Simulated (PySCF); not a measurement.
Gas-phase reaction: 3 C₄H₈ (isobutene) = C₃H₃ (propargyl) + 3 C₃H₇ (i-propyl)

Energies from PySCF (xtb for GFN2), thermal terms from the rigid-rotor harmonic-oscillator model, ideal gas at 1 bar. 'Table' is the NASA 1993 thermochemical table (part measured, part estimated). † marks an energy on the PBE0/def2-TZVP geometry and frequencies; other levels use their own. MP2 freezes the core. 6-31G* has spherical d functions here. Open shells (unrestricted): C₃H₃ (propargyl) (multiplicity 2), C₃H₇ (i-propyl) (multiplicity 2); the rest are closed-shell singlets. GFN2 has no spin-polarisation term. B3LYP is the form with VWN-RPA correlation. MP2 isn't extrapolated to the basis-set limit; its ΔH°(298 K) is 706.7 kJ in def2-SVP and 726.7 kJ in def2-TZVPP. The harmonic model lacks anharmonicity and excited electronic states, which grow with temperature; levels with a mode under 35 cm⁻¹ are left out. Internal rotation in C₄H₈ (isobutene), C₃H₇ (i-propyl) is treated as a harmonic vibration of one conformer, which makes the entropy rough. The table's entry may be an old estimate for C₃H₃ (propargyl), C₃H₇ (i-propyl) (not checked at source). Warning, spin contamination: C₃H₃ (propargyl) (HF/def2-TZVP†, MP2/def2-TZVPP†).

```json
[
 {"level": "table", "ΔH°(298 K), kJ": "677.2", "minus table": "-", "ΔG°(1400 K), kJ": "349.4"},
 {"level": "B3LYP/6-31G*", "ΔH°(298 K), kJ": "609.2", "minus table": "-68.0", "ΔG°(1400 K), kJ": "226.0"},
 {"level": "BLYP/def2-TZVP†", "ΔH°(298 K), kJ": "583.1", "minus table": "-94.1", "ΔG°(1400 K), kJ": "197.7"},
 {"level": "GFN2-xTB", "ΔH°(298 K), kJ": "787.0", "minus table": "109.8", "ΔG°(1400 K), kJ": "397.1"},
 {"level": "HF/def2-TZVP†", "ΔH°(298 K), kJ": "422.7", "minus table": "-254.5", "ΔG°(1400 K), kJ": "37.4"},
 {"level": "M06-2X/def2-TZVP†", "ΔH°(298 K), kJ": "654.6", "minus table": "-22.6", "ΔG°(1400 K), kJ": "269.3"},
 {"level": "MP2/def2-TZVPP†", "ΔH°(298 K), kJ": "726.7", "minus table": "49.5", "ΔG°(1400 K), kJ": "341.3"},
 {"level": "PBE/def2-SVP", "ΔH°(298 K), kJ": "621.3", "minus table": "-55.9", "ΔG°(1400 K), kJ": "240.6"},
 {"level": "PBE/def2-TZVP†", "ΔH°(298 K), kJ": "611.5", "minus table": "-65.7", "ΔG°(1400 K), kJ": "226.2"},
 {"level": "PBE0/def2-TZVP", "ΔH°(298 K), kJ": "605.7", "minus table": "-71.5", "ΔG°(1400 K), kJ": "220.3"},
 {"level": "r2SCAN/def2-TZVP†", "ΔH°(298 K), kJ": "568.8", "minus table": "-108.4", "ΔG°(1400 K), kJ": "183.4"},
 {"level": "ωB97X-V/def2-TZVP†", "ΔH°(298 K), kJ": "646.8", "minus table": "-30.4", "ΔG°(1400 K), kJ": "261.5"}
]
```
